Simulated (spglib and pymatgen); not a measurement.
# Rb3FeO3 in C2/m

```cif
data_Fe4O12Rb12
_chemical_formula_sum 'Rb12 Fe4 O12'
_space_group_name_H-M_alt 'C2/m'
_space_group_IT_number 12
_space_group_name_Hall '-C 2y'
_cell_length_a 7.42626
_cell_length_b 11.46617
_cell_length_c 6.78576
_cell_angle_alpha 90.000
_cell_angle_beta 104.122
_cell_angle_gamma 90.000
loop_
_atom_site_label
_atom_site_type_symbol
_atom_site_symmetry_multiplicity
_atom_site_Wyckoff_symbol
_atom_site_fract_x
_atom_site_fract_y
_atom_site_fract_z
_atom_site_occupancy
Rb1 Rb 4 h 0.50000 0.23533 0.50000 1
Rb2 Rb 4 g 0.00000 0.18858 0.00000 1
Rb3 Rb 4 i 0.37418 0.00000 0.15305 1
Fe1 Fe 4 i 0.16165 0.00000 0.64395 1
O1 O 4 i 0.09808 0.00000 0.34770 1
O2 O 8 j 0.21670 0.36740 0.23490 1
```

**Question.** Describe the stacking of atomic layers parallel to (100) and the surface mesh of an ideal cut.

**Answer.** Surface mesh 6.786 Å × 11.466 Å, angle 90.0°, area 77.81 Å². The stacking repeats (up to a lateral shift) every 3.601 Å. Layers (atoms within 0.1 Å grouped), per mesh:

```tsv
layer	height (Å)	atoms	formal charge	gap to next (Å)
1	0.00	Rb4	+4	0.71
2	0.71	O	-2	0.20
3	0.91	Rb	+1	0.26
4	1.16	Fe	+3	0.40
5	1.56	O2	-4	0.48
6	2.04	O2	-4	0.40
7	2.44	Fe	+3	0.26
8	2.69	Rb	+1	0.20
9	2.89	O	-2	0.71
```

With formal charges Rb +1, Fe +3, O -2: the layers are charged, but a repeat unit that starts at layer 9 has no dipole, Tasker type II (non-polar for that cut).

Coordinates from mp-555287 of the Materials Project (computed, not measured). Worked out with spglib and pymatgen to 0.01 Å.
